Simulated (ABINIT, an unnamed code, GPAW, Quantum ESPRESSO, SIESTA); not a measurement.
**One structure in several programs: YIn₃ (P1, 4 atoms in the cell)**

Self-consistent single point.

```yaml
crystal:
  lattice:
    - [4.62564, 0.00000, 0.00000]
    - [0.00000, 4.62564, 0.00000]
    - [0.00000, 0.00000, 4.62564]
  atoms:
    - { symbol: Y, position: [0.99425, 0.99579, 0.00344] }
    - { symbol: In, position: [0.99968, 0.49795, 0.49194] }
    - { symbol: In, position: [0.50436, 0.00722, 0.51319] }
    - { symbol: In, position: [0.50171, 0.49904, 0.99144] }
```

Shared settings, as the unnamed code writes them: kpoints.mp_grid.grid = 3 3 3; scf.occupations.method = fermi_dirac; scf.occupations.width = 0.1 eV. Potentials and cutoffs stand in the table.

| code | model | pressure (GPa) | largest force (eV/Å) | cutoff |
|---|---|---|---|---|
| SIESTA | GGA PBEsol, numerical atomic orbitals DZP, PseudoDojo PBEsol standard norm-conserving potentials (rewritten from UPF to PSML) | -2.20 | 0.332 | grid 350 Ry |
| GPAW | PBEsol, GPAW PAW datasets PBEsol (made by gpaw-setup) | -2.39 | 0.302 | 600 eV |
| Quantum ESPRESSO | PBEsol, PseudoDojo standard norm-conserving (PBESOL) pseudopotentials | -1.93 | 0.310 | 75 Ry |
| unnamed code | PBEsol, PAW files made with PBE | -2.02 | 0.308 | default |
| ABINIT | PBEsol, norm-conserving pseudopotentials (PseudoDojo nc-sr-04 PBEsol standard) | -1.92 | 0.310 | 980 eV |

Size of the force on each atom (eV/Å): Sizes of forces hide their directions.

```csv
code,Y1,In2,In3,In4
SIESTA,0.227,0.136,0.332,0.189
GPAW,0.224,0.122,0.302,0.177
Quantum ESPRESSO,0.224,0.125,0.310,0.181
unnamed code,0.224,0.125,0.308,0.180
ABINIT,0.224,0.125,0.310,0.181
```

The spread over the programs that give each value: pressure within 0.47 GPa; largest force within 0.030 eV/Å.

SIESTA uses small atom-centred bases, whose incompleteness enters pressures, forces and empty levels differently from a plane-wave cutoff. The unnamed code's pressure is given at a fixed set of plane waves, as the other plane-wave codes print theirs.

On the base mesh (4 4 4) the same programs gave: the unnamed code pressure -1.80 GPa; Quantum ESPRESSO pressure -1.72 GPa; ABINIT pressure -1.72 GPa; GPAW pressure -2.16 GPa; SIESTA pressure -1.80 GPa.

The starting cell comes from a database of computed structures (which also holds hypothetical and non-ambient phases and stackings), without a prior relaxation at this level. Its atoms were displaced at random from the sites of space group no. 221.

Left out of this page: CP2K (on another mesh); Elk (not drawn, or without a comparable value).

Keys are those of the unnamed code.
